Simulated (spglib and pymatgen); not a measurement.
## MnH2Cl2O in Pnma

Space group Pnma (No. 62); a = 9.1046 Å, b = 3.7703 Å, c = 11.6934 Å, α = β = γ = 90.00°

```
atom  site  symmetry       x       y       z
----  ----  --------  ------  ------  ------
Mn      4c       .m.  0.1829  0.2500  0.4823
H       4c       .m.  0.3115  0.2500  0.2634
H       4c       .m.  0.4456  0.2500  0.3523
Cl      4c       .m.  0.1896  0.2500  0.0923
Cl      4c       .m.  0.0360  0.7500  0.3768
O       4c       .m.  0.3381  0.2500  0.3450
```

Task: How many optical modes are there at Γ, of which symmetry, and which show in IR and Raman spectra?

Result: Point group mmm, 24 atoms in the primitive cell, 72 modes. Γ = 12Ag + 6B1g + 12B2g + 6B3g + 6Au + 12B1u + 6B2u + 12B3u. Acoustic: B1u + B2u + B3u. IR active: 11B1u + 5B2u + 11B3u. Raman active: 12Ag + 6B1g + 12B2g + 6B3g. Silent: 6Au. (Labels as in phonopy's character tables, standard setting.)

Task: Can this crystal be polar, piezoelectric or chiral, and how many independent tensor components has it?

Result: 
```
Item                                                                                   Result
------------------------  -------------------------------------------------------------------
Point group                                                                               mmm
Centre of inversion                                                                       yes
Chiral (Sohncke) group                                                                     no
Spontaneous polarisation                                                            forbidden
Dielectric tensor                                       3 independent; non-zero ε11, ε22, ε33
Piezoelectric tensor                                                                 all zero
Elastic tensor            9 independent; non-zero C11, C12, C13, C22, C23, C33, C44, C55, C66
```

(Cartesian frame: a along x, b in the xy plane; Voigt indices.)

The structure is the DFT-relaxed one (GGA, GGA+U or r2SCAN) of Materials Project entry mp-1192289. Analysis: spglib and pymatgen, 0.01 Å.
